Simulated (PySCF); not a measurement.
C4H6ClF, SMILES C=C(Cl)[C@H](C)F. Coordinates come from a PBE-D3(BJ)/def2-SVP optimisation. The structure was generated by enumeration; whether it is a known compound was not checked. Other conformers were not sampled.

**Question.** Give the equilibrium geometry at PBE-D3(BJ)/def2-SVP (PySCF confirms it by a frequency run) as a Z-matrix. (Estimate from the structure and the level; the computed values follow.)

**Answer.** This is not unique; one that fits is 
```
C
F 1 1.3932
H 1 1.1155 2 107.66
C 1 1.5160 3 107.95 2 117.11
C 4 1.3406 1 124.98 3 -124.10
H 5 1.0983 4 121.72 1 179.94
H 5 1.0989 6 119.74 4 179.40
C 1 1.5234 3 110.04 2 -118.63
H 8 1.1065 1 110.43 3 -61.97
H 8 1.1070 9 108.92 1 -120.86
H 8 1.1078 9 108.71 10 -118.72
Cl 4 1.7523 5 121.99 6 0.09
```
